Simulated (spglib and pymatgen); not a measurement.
```
CELL_PARAMETERS angstrom
      4.59184     0.00000     0.00000
      0.00000     7.82375     0.00000
      0.00000     0.00000     9.16475
ATOMIC_POSITIONS crystal
  Sr 0.50000 0.00000 0.72713
  Sr 0.00000 0.50000 0.27287
  In 0.00000 0.30275 0.88583
  In 0.00000 0.69725 0.88583
  In 0.50000 0.19725 0.11417
  In 0.50000 0.80275 0.11417
  In 0.00000 0.00000 0.36984
  In 0.50000 0.50000 0.63016
  Au 0.00000 0.73011 0.58976
  Au 0.00000 0.26989 0.58976
  Au 0.50000 0.76989 0.41024
  Au 0.50000 0.23011 0.41024
  Au 0.50000 0.50000 0.95046
  Au 0.00000 0.00000 0.04954
```

Q: Reduce this cell to its standard setting and name the space group.

A: Orthorhombic, point group mmm, Pearson symbol oP14; the primitive cell holds 14 atoms. Sites, in one of the equivalent choices of origin:

Space group Pmmn, origin choice 1 (No. 59); a = 4.5918 Å, b = 7.8237 Å, c = 9.1647 Å, α = β = γ = 90.00°

| atom | site | symmetry | x | y | z |
|---|---|---|---|---|---|
| Sr | 2b | mm2 | 0.0000 | 0.5000 | 0.2729 |
| In | 4e | m.. | 0.5000 | 0.1972 | 0.1142 |
| In | 2a | mm2 | 0.0000 | 0.0000 | 0.3698 |
| Au | 4e | m.. | 0.0000 | 0.2699 | 0.5898 |
| Au | 2a | mm2 | 0.0000 | 0.0000 | 0.0495 |

The structure is the DFT-relaxed one (GGA, GGA+U or r2SCAN) of Materials Project entry mp-581716. Analysis: spglib and pymatgen, 0.01 Å.
